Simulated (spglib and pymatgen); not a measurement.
ScCoGe structure problem

```yaml
crystal:
  lattice:
    - [6.48167, 0.00000, 0.00000]
    - [0.00000, 4.04392, 0.00000]
    - [0.00000, 0.00000, 6.95171]
  atoms:
    - { symbol: Sc, position: [0.99483, 0.25000, 0.70156] }
    - { symbol: Sc, position: [0.00517, 0.75000, 0.29844] }
    - { symbol: Sc, position: [0.50517, 0.75000, 0.20156] }
    - { symbol: Sc, position: [0.49483, 0.25000, 0.79844] }
    - { symbol: Co, position: [0.15063, 0.25000, 0.06011] }
    - { symbol: Co, position: [0.84937, 0.75000, 0.93989] }
    - { symbol: Co, position: [0.34937, 0.75000, 0.56011] }
    - { symbol: Co, position: [0.65063, 0.25000, 0.43989] }
    - { symbol: Ge, position: [0.28644, 0.25000, 0.39130] }
    - { symbol: Ge, position: [0.71356, 0.75000, 0.60870] }
    - { symbol: Ge, position: [0.21356, 0.75000, 0.89130] }
    - { symbol: Ge, position: [0.78644, 0.25000, 0.10870] }
```

### Question
Compute the reciprocal basis b1, b2, b3 (a_i·b_j = 2π δ_ij).

### Answer
rows in 1/Å:
```
0.9694  0.0000  0.0000
0.0000  1.5537  0.0000
0.0000  0.0000  0.9038
```

Zone volume 1.361 Å⁻³.

### Question
How many irreducible k-points remain of a Γ-centred 4×6×4 mesh, with time reversal?

### Answer
36 of 96.

Structure: Materials Project mp-1095261, relaxed with DFT. Analysis: spglib and pymatgen, 0.01 Å.
